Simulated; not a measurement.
Unnamed-code run on TlCl (Pm-3m, 2 atoms in the cell): self-consistent single point.

Method of the run: PBE with spin-orbit coupling (plane waves, PAW; the unnamed code).

```
TlCl
1.0
    3.84000     0.00000     0.00000
    0.00000     3.84000     0.00000
    0.00000     0.00000     3.84000
Tl Cl
1 1
Direct
  0.00000   0.00000   0.00000
  0.50000   0.50000   0.50000
```

Reference input (self-consistent single point, DFT, PBE, plane waves, default PAW files): basis.ecutwfc = 30.9 Ry; kpoints.mp_grid.grid = 7 7 7; hamiltonian.xc = pbe; hamiltonian.pseudopotentials = {kind: paw} (the program's default PAW files); scf.occupations.method = fermi_dirac; scf.occupations.width = 0.0015 Ry. This run's input differs from it in these lines:

Input for the unnamed code:
```diff
@@ -16,2 +16,5 @@
   pseudopotentials: { kind: paw }
+magnetization:
+  noncollinear: true
+  spin_orbit: true
 scf:
```

Output (repeated stretches shortened):

```
SCF iter   1: F=—  HF=-12561.862588 eV  |F-HF|=—  |Δ(HF+E_count)|=         —  Δρ=4.16e-2  dr2=1.78e0  dr2_m=0.00e0 (ungated)  ethr=3.10e-3  |M|=0.00e0 ∫|m|=0.00e0 μB  |m|>n=0.0e0 m-floor=0.0e0 τ_xc=0.0e0  β_m=0.30  ⟨swp⟩=7.8  Hψ=1515  notcnv=0
all-band conjugate gradients solve this SCF's bands
preconditioner: auto → none
   [... lines left out ...]
SCF iter   6: F=—  HF=-12561.263919 eV  |F-HF|=—  |Δ(HF+E_count)|=   4.40e-6  Δρ=2.04e-5  dr2=1.50e-7  dr2_m=0.00e0 (ungated)  ethr=1.50e-8  |M|=0.00e0 ∫|m|=0.00e0 μB  |m|>n=0.0e0 m-floor=0.0e0 τ_xc=0.0e0  β_m=0.83  ⟨swp⟩=2.5  Hψ=457  notcnv=0  defer=50
SCF iter   7: F=-12561.263919 eV  HF=-12561.263919 eV  |F-HF|=2.86e-10  |Δ(HF+E_count)|=   8.76e-8  Δρ=1.79e-6  dr2=2.34e-9  dr2_m=0.00e0 (ungated)  ethr=5.00e-10  |M|=0.00e0 ∫|m|=0.00e0 μB  |m|>n=0.0e0 m-floor=0.0e0 τ_xc=0.0e0  ⟨swp⟩=10.0  Hψ=1279  notcnv=0
SCF 1 converged in 7 iterations: F = -12561.263919 eV  dr2 = 2.34e-9
Magnetization: |M| = 0.0000 μB,  M = (+0.0000, +0.0000, +0.0000) μB
Absolute magnetization: 0.0000 μB (∫|m|)
  site 0: m = (+0.0000, +0.0000, +0.0000) μB, |m| = 0.0000 μB  (R = 1.37 Å)
  site 1: m = (+0.0000, +0.0000, +0.0000) μB, |m| = 0.0000 μB  (R = 1.37 Å)
Free energy (F): -12561.263919 eV
Internal energy: -12561.263919 eV  (E = F + TS)
E sigma→0 (E₀):  -12561.263919 eV
Fermi energy:    6.050604 eV
--- Forces (eV/Å), atoms counted from 1 ---
  atom   1  Tl     0.00000000    -0.00000000    -0.00000000
  atom   2  Cl    -0.00000000     0.00000000     0.00000000
--- Stress (GPa, compression-positive) ---
        0.975243      -0.000000       0.000000
        0.000000       0.975243       0.000000
        0.000000       0.000000       0.975243
  P = ⅓ Tr σ = 0.9752 GPa (9.752 kbar)
  The stress holds the Pulay correction. Without it, at fixed plane waves, as pw.x and ABINIT print it: P = 0.9518 GPa
```

The run converged in 7 iterations. Against the reference run the pressure goes from 1.15 to 0.98 GPa and the gap on the mesh goes from 2.543 to 2.174 eV.

The starting cell has typed, rounded lattice constants, without a prior relaxation at this level. The unnamed code's pressure includes its estimate of the finite-basis (Pulay) stress.
